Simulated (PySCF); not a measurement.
Gas-phase reaction: 2 SiF3 + SiCl2F2 → 3 SiF2 + 2 ClF

Computed with PySCF (xtb for GFN2) and rigid-rotor harmonic-oscillator thermochemistry at 1 bar. † marks an energy on the PBE0/def2-TZVP geometry and frequencies; other levels use their own. CCSD(T) freezes the core. Open shells (unrestricted): SiF3 (multiplicity 2); the rest are closed-shell singlets. GFN2 has no spin-polarisation term. CCSD(T) isn't extrapolated to the basis-set limit.

PBE0/def2-TZVP gives ΔH°(298 K) = 1130 kJ.

### Question
What do ωB97X-V/def2-TZVP†, GFN2-xTB, CCSD(T)/def2-TZVPP† give?

### Answer
ωB97X-V/def2-TZVP†: 1114 kJ; GFN2-xTB: 776 kJ; CCSD(T)/def2-TZVPP†: 1117 kJ. For scale, ΔH°(298 K) is 1130 kJ at this level, 1063 kJ at ωB97M-V/def2-TZVP†, and runs from 776 to 1264 kJ over the 20 levels computed († marks an energy on the PBE0/def2-TZVP geometry).
